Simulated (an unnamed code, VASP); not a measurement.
# SnTe2 in two plane-wave programs, part 2 of 2

Wanted: the spread between two codes on one cell, functional and k mesh. The cell is taken from a series of runs on this material, whose earlier steps may have relaxed, scaled, displaced or heated it; both programs get it as it stands.

VASP 6.6.1 and the unnamed code.

So far. Step 2 (VASP: single point, PBEsol, pair 1): The run ends at a pressure of 0.17 GPa, with forces up to 0.25 eV/Å.

## Step 5: VASP: single point, PBEsol, pair 2

Level of this step: PBEsol; plane waves and PAW (Sn_d, Te) (VASP).

With cell and atoms fixed, the geometry can't cause a difference; cores, projectors, grids and the points listed under the comparison can.

INCAR

```
SYSTEM = SnTe2
PREC = Accurate
ENCUT = 400
EDIFF = 1E-06
NELM = 120
ISMEAR = 1
SIGMA = 0.15
LREAL = .FALSE.
ALGO = Normal
GGA = PS
NBANDS = 48
LORBIT = 11
LWAVE = .FALSE.
LCHARG = .FALSE.
ISIF = 2
LDIPOL = .TRUE.
IDIPOL = 3
DIPOL = 0.5 0.5 0.693
LVHAR = .TRUE.
LASPH = .TRUE.
GGA_COMPAT = .FALSE.
NELMDL = -8
KPAR = 2
```

POSCAR

```
SnTe2
1.0
   -5.5743336796     -3.2183430504      0.0000000000
   -5.5743336796      3.2183430504      0.0000000000
    0.0000000000      0.0000000000    -32.5772407938
Sn Te
3 6
Direct
    0.3333333333      0.0000000000      0.6930372322
    0.0000000000      0.6666666667      0.7114549983
    0.6666666667      0.3333333333      0.6746194661
    0.2561959078      0.7052353794      0.6277094217
    0.0385673136      0.3719027040      0.6277096137
    0.7052339803      0.9228633157      0.6277092297
    0.4104707589      0.6280979539      0.7583650427
    0.9614326864      0.2947639627      0.7583652347
    0.6280993530      0.0771366843      0.7583648507
```

KPOINTS

```
Automatic mesh
0
Gamma
6 6 1
0 0 0
```

PAW data sets: Sn_d and Te (PBE family, release 64).

Run with:

```
$ mpirun -np 2 vasp_std
```

Numbers of over 12 decimals in the logs are rounded to 6 here.

Output:

```text
[banner, memory and clock lines left out]
running    2 mpi-ranks, on    1 nodes
[...]
[... a notice as in an earlier step ...]

 LDA part: xc-table for (Slater+PW92), standard interpolation
 POSCAR, INCAR and KPOINTS ok, starting setup
[...]
entering main loop
       N       E                     dE             d eps       ncg     rms          rms(c)
DAV:   1     0.547251881762E+03    0.54725E+03   -0.26684E+04   816   0.100E+03
DAV:   2     0.277152629069E+02   -0.51954E+03   -0.51122E+03   912   0.242E+02
DAV:   3    -0.303021204496E+02   -0.58017E+02   -0.57486E+02   848   0.979E+01
DAV:   4    -0.328039641435E+02   -0.25018E+01   -0.24928E+01   936   0.236E+01
[...]
DAV:  23    -0.326785725238E+02   -0.44232E-05   -0.47149E-08   464   0.847E-04    0.636E-04
DAV:  24    -0.326785763015E+02   -0.37778E-05   -0.69166E-08   480   0.970E-04    0.298E-04
DAV:  25    -0.326785771183E+02   -0.81678E-06   -0.15789E-08   464   0.587E-04
   1 F= -.32678577E+02 E0= -.32674371E+02  d E =-.126184E-01
```

From OUTCAR (step 5):

```text
  Total        4.4395411      4.4395411     -0.4033355     -0.0000000      0.0000000      0.0000000
  in kB        6.0852591      6.0852591     -0.5528501     -0.0000000      0.0000000      0.0000000
  external PRESSURE =       3.8725560 kB  Pullay stress =       0.0000000 kB

 POSITION                                       TOTAL-FORCE (eV/Angst)
 -----------------------------------------------------------------------------------
     -1.85811     -1.07278    -22.57724        -0.000000      0.000000     -0.000000
     -3.71622      2.14556    -23.17724        -0.000000      0.000000     -0.005808
     -5.57433     -1.07278    -21.97724        -0.000000      0.000000      0.005808
     -5.35934      1.44516    -20.44904        -0.597355     -0.214998     -0.026724
     -2.28810      1.07279    -20.44905         0.484871     -0.409825     -0.026724
     -9.07556      0.70041    -20.44903         0.112484      0.624824     -0.026724
     -5.78933      0.70040    -24.70544        -0.112484      0.624824      0.026724
     -7.00246     -2.14557    -24.70545        -0.484871     -0.409825      0.026724
     -3.93122     -1.77319    -24.70543         0.597355     -0.214998      0.026724
 -----------------------------------------------------------------------------------
    total drift:                                0.000517     -0.000302      0.000258

  FREE ENERGIE OF THE ION-ELECTRON SYSTEM (eV)
  ---------------------------------------------------
  free  energy   TOTEN  =       -32.6785771183 eV

  energy  without entropy=      -32.6659587628  energy(sigma->0) =      -32.67437100

[... 2 parts as in an earlier step ...]

[... 1 further part left out ...]
[key lines of the parts left out:]
E-fermi :  -2.0800
```

The run ends at a pressure of 0.39 GPa, with forces up to 0.64 eV/Å.

## Step 6: unnamed code: single point, PBEsol, pair 2

The same cell, functional, mesh and smearing now go to the unnamed code, which takes its cutoff from its data sets.

The cell is taken from a series of runs on this material, whose earlier steps may have relaxed, scaled, displaced or heated it; both programs get it as it stands.

input.yaml

```yaml
crystal:
  lattice:
    - [-5.5743336796, -3.2183430504, 0.0]
    - [-5.5743336796, 3.2183430504, 0.0]
    - [0.0, 0.0, -32.5772407938]
  atoms:
    - { symbol: Sn, position: [0.3333333333, 1.0, 0.6930372322] }
    - { symbol: Sn, position: [0.0, 0.6666666667, 0.7114549983] }
    - { symbol: Sn, position: [0.6666666667, 0.3333333333, 0.6746194661] }
    - { symbol: Te, position: [0.2561959078, 0.7052353794, 0.6277094217] }
    - { symbol: Te, position: [0.0385673136, 0.371902704, 0.6277096137] }
    - { symbol: Te, position: [0.7052339803, -0.0771366843, 0.6277092297] }
    - { symbol: Te, position: [0.4104707589, 0.6280979539, 0.7583650427] }
    - { symbol: Te, position: [-0.0385673136, 0.2947639627, 0.7583652347] }
    - { symbol: Te, position: [0.628099353, 0.0771366843, 0.7583648507] }
  periodic: [true, true, false]
kpoints:
  mp_grid: { grid: [6, 6, 1] }
hamiltonian:
  xc: pbesol
scf:
  occupations: { method: methfessel_paxton, width: 0.15 }
output:
  forces: true
  stress: true
  eigenvalues: true
```

Run with:

```
$ dft run input.yaml --threads 8 --pin off --max-ram 14336MiB --backend cpu --events-out ev --progress --plain --runs-dir out
```

Output:

```text
[...]
Crystal: 9 atoms, lattice volume = 1168.879 Å³
Basis set: ecut = 420 eV, 22897 PW (Γ), exchange–correlation on 90×90×450 points (8 copies of the dense FFT grid, shifted against one another)
Bands: 83, of which v1, the nominal top of the filled ones, is band 69 counted from 1 (68 counted from 0)
Symmetry: 6 space group operations
[...]
k-point 1: bands = [... 65 lower, -5.3560, -5.2779, -5.1969, -4.1694, -4.0398, -3.9190, -3.7991, -3.4412, ... 10 higher]
  k-point 2: bands = [... 65 lower, -5.7917, -5.6351, -5.4332, -4.8309, -4.4959, -4.2818, -3.9086, -2.7586, ... 10 higher]
  k-point 6: bands = [... 65 lower, -5.6213, -5.6054, -5.3142, -5.3142, -4.5612, -4.5612, -4.4599, -2.9725, ... 10 higher]
  ° read free of the cell's end (the report's vacuum.weakly_bound_levels)
[key lines of the parts left out:]
SCF converged after 8 iterations
Free energy (F): -59257.176431 eV
Fermi energy:    -4.763218 eV
P = ½ c Tr σ = 1.9606 N/m
```

Run time: 8.6 s. Hardware: 8 threads of Arm Neoverse V2, shared host.

## Step 7: Side by side

What differs besides the data sets and the points named for the pairs above, as far as they apply: the data sets hold 138 valence electrons in the unnamed code (on its default PAW (the set named soft_2) files) and 78 in VASP. Total energies have different zeros and are not compared.

Forces (eV/Å; atoms numbered as in POSCAR):

```csv
atom,"unnamed code x, y, z","VASP x, y, z"
Sn1,"0.000, 0.000, 0.000","0.000, 0.000, 0.000"
Sn2,"0.000, 0.000, -0.007","0.000, 0.000, -0.006"
Sn3,"0.000, 0.000, 0.007","0.000, 0.000, 0.006"
Te4,"-0.594, -0.214, -0.035","-0.597, -0.215, -0.027"
Te5,"0.482, -0.407, -0.035","0.485, -0.410, -0.027"
Te6,"0.112, 0.621, -0.035","0.112, 0.625, -0.027"
Te7,"-0.112, 0.621, 0.035","-0.112, 0.625, 0.027"
Te8,"-0.482, -0.407, 0.035","-0.485, -0.410, 0.027"
Te9,"0.594, -0.214, 0.035","0.597, -0.215, 0.027"
```

The forces differ by 4.4 meV/Å r.m.s., which is 1.5 % of the r.m.s. force of 0.300 eV/Å (both taken over all components). Where the cell holds vacuum, a pressure given here is an average over it and none of the material.

## Step 8: unnamed code: single point, PBEsol, pair 3

A single point takes one fixed geometry, so differences don't come from the geometry; what else differs is listed under the comparison.

The cell is taken from a series of runs on this material, whose earlier steps may have relaxed, scaled, displaced or heated it; both programs get it as it stands.

input.yaml

```yaml
crystal:
  lattice:
    - [3.716222453, 0.0, 0.0]
    - [1.8581112265, 9.6550291513, 0.0]
    - [0.0, 0.0, 32.5772407938]
  atoms:
    - { symbol: Sn, position: [0.8888888889, 0.2222222222, 0.3069627678] }
    - { symbol: Sn, position: [0.2222222222, 0.5555555556, 0.3069627678] }
    - { symbol: Sn, position: [0.5555555556, 0.8888888889, 0.3069627678] }
    - { symbol: Te, position: [0.4444444444, 0.1111111111, 0.3722905783] }
    - { symbol: Te, position: [0.7777777778, 0.4444444444, 0.3722905783] }
    - { symbol: Te, position: [0.1111111111, 0.7777777778, 0.3722905783] }
    - { symbol: Te, position: [0.4444444444, 0.1111111111, 0.2416349573] }
    - { symbol: Te, position: [0.7777777778, 0.4444444444, 0.2416349573] }
    - { symbol: Te, position: [0.1111111111, 0.7777777778, 0.2416349573] }
  periodic: [true, true, false]
kpoints:
  mp_grid: { grid: [10, 10, 1] }
hamiltonian:
  xc: pbesol
scf:
  occupations: { method: methfessel_paxton, width: 0.15 }
output:
  forces: true
  stress: true
  eigenvalues: true
```

Output:

```text
[...]
Crystal: 9 atoms, lattice volume = 1168.879 Å³
Basis set: ecut = 420 eV, 22923 PW (Γ), exchange–correlation on 50×144×450 points (8 copies of the dense FFT grid, shifted against one another)
Bands: 83, of which v1, the nominal top of the filled ones, is band 69 counted from 1 (68 counted from 0)
Symmetry: 12 space group operations
[...]
k-point 1: bands = [... 65 lower, -4.7294, -4.6218, -4.5515, -4.1904, -4.0183, -3.7709, -3.6767, -2.8289, ... 10 higher]
  k-point 2: bands = [... 65 lower, -4.9102, -4.4941, -4.3795, -4.2895, -4.0906, -3.8990, -3.7346, -2.8602, ... 10 higher]
  k-point 30: bands = [... 65 lower, -5.9958, -5.9781, -5.9668, -5.8459, -5.6164, -5.3257, -5.2018, -3.3276, ... 10 higher]
  ° read free of the cell's end (the report's vacuum.weakly_bound_levels)
[key lines of the parts left out:]
SCF converged after 7 iterations
Free energy (F): -59257.258372 eV
Fermi energy:    -4.937874 eV
P = ½ c Tr σ = 0.0381 N/m
```

The job ended after 34 s (8 threads of Arm Neoverse V2, shared host).

## Step 9: VASP: single point, PBEsol, pair 3

The same cell, functional, mesh and smearing now go to VASP, with its own data sets.

INCAR, as its differences from that of step 5:

```diff
@@ -17,3 +17,3 @@
 IDIPOL = 3
-DIPOL = 0.5 0.5 0.693
+DIPOL = 0.5 0.5 0.307
 LVHAR = .TRUE.
```

POSCAR

```
SnTe2
1.0
    3.7162224530      0.0000000000      0.0000000000
    1.8581112265      9.6550291513      0.0000000000
    0.0000000000      0.0000000000     32.5772407938
Sn Te
3 6
Direct
    0.8888888889      0.2222222222      0.3069627678
    0.2222222222      0.5555555556      0.3069627678
    0.5555555556      0.8888888889      0.3069627678
    0.4444444444      0.1111111111      0.3722905783
    0.7777777778      0.4444444444      0.3722905783
    0.1111111111      0.7777777778      0.3722905783
    0.4444444444      0.1111111111      0.2416349573
    0.7777777778      0.4444444444      0.2416349573
    0.1111111111      0.7777777778      0.2416349573
```

KPOINTS

```
Automatic mesh
0
Gamma
10 10 1
0 0 0
```

Run with:

```
$ mpirun -np 2 vasp_std
```

Output:

```text
[... set-up lines as in an earlier step ...]
 entering main loop
       N       E                     dE             d eps       ncg     rms          rms(c)
DAV:   1     0.544759016420E+03    0.54476E+03   -0.26617E+04  3640   0.999E+02
DAV:   2     0.272985799288E+02   -0.51746E+03   -0.50725E+03  4024   0.242E+02
DAV:   3    -0.305062462991E+02   -0.57805E+02   -0.57341E+02  3800   0.993E+01
DAV:   4    -0.329027970567E+02   -0.23966E+01   -0.23899E+01  4016   0.231E+01
[...]
DAV:  25    -0.327578167511E+02   -0.17825E-05   -0.19541E-08  2096   0.427E-04    0.136E-04
DAV:  26    -0.327578180801E+02   -0.13290E-05   -0.12014E-08  2064   0.376E-04    0.111E-04
DAV:  27    -0.327578183509E+02   -0.27081E-06    0.66152E-09  2064   0.219E-04
   1 F= -.32757818E+02 E0= -.32755972E+02  d E =-.553757E-02
```

OUTCAR, selected parts (step 9):

```text
  Total       -0.1533803      0.3477672     -0.1125615      0.0000000      0.0000000      0.0000000
  in kB       -0.2102377      0.4766829     -0.1542875      0.0000000      0.0000000      0.0000000
  external PRESSURE =       0.0373859 kB  Pullay stress =       0.0000000 kB

 POSITION                                       TOTAL-FORCE (eV/Angst)
 -----------------------------------------------------------------------------------
      3.71622      2.14556     10.00000        -0.000000      0.019287     -0.000000
      1.85811      5.36391     10.00000        -0.000000      0.019287     -0.000000
      3.71622      8.58225     10.00000        -0.000000      0.019287     -0.000000
      1.85811      1.07278     12.12820         0.000000     -0.009643     -0.003113
      3.71622      4.29112     12.12820         0.000000     -0.009643     -0.003113
      1.85811      7.50947     12.12820         0.000000     -0.009643     -0.003113
      1.85811      1.07278      7.87180         0.000000     -0.009643      0.003113
      3.71622      4.29112      7.87180         0.000000     -0.009643      0.003113
      1.85811      7.50947      7.87180         0.000000     -0.009643      0.003113
 -----------------------------------------------------------------------------------
    total drift:                                0.000044     -0.000697      0.000531

  FREE ENERGIE OF THE ION-ELECTRON SYSTEM (eV)
  ---------------------------------------------------
  free  energy   TOTEN  =       -32.7578183509 eV

  energy  without entropy=      -32.7522807846  energy(sigma->0) =      -32.75597250

[... 3 further parts left out ...]
[key lines of the parts left out:]
E-fermi :  -2.2778
```

The run ends at a pressure of 0.00 GPa, with forces up to 0.019 eV/Å.

## Step 10: Comparison

What differs besides the data sets and the points named for the pairs above, as far as they apply: the data sets hold 138 valence electrons in the unnamed code (on its default PAW (the set named soft_2) files) and 78 in VASP. Total energies have different zeros and are not compared.

The largest component of a force difference here is 13 meV/Å. Where the cell holds vacuum, a pressure given here is an average over it and none of the material.

## Step 11: What came out

```yaml
r_m_s_force_difference_single_point_pbesol_pair_1: 5.5 meV/Å
r_m_s_force_difference_single_point_pbesol_pair_2: 1.5 % of the r.m.s. force
r_m_s_force_difference_single_point_pbesol_pair_3: 6.3 meV/Å
```

The r.m.s. force difference is 6.3 meV/Å (single point, PBEsol, pair 3), within the 12 meV/Å picked in this series as the mark of a large difference. The data sets hold unlike numbers of valence electrons (138 in the unnamed code and 78 in VASP), so part of the differences may come from the potentials. How closely two codes agree says nothing of how well the functional describes the real material.

[Lines on the potential files, build, host, timing and source positions are cut from VASP's logs without a mark.]

[Logs are printed without paths, hosts, clocks, repeated set-up lines and the standing remarks that a program may print on its own settings, such as how far it seeks lower states.]

[Hosts, paths, dates, database ids (printed as entryN), source tags and the programs' standing remarks are cut or masked in the printed files.]

[VASP runs that did not converge can be left out without a line of their own.]
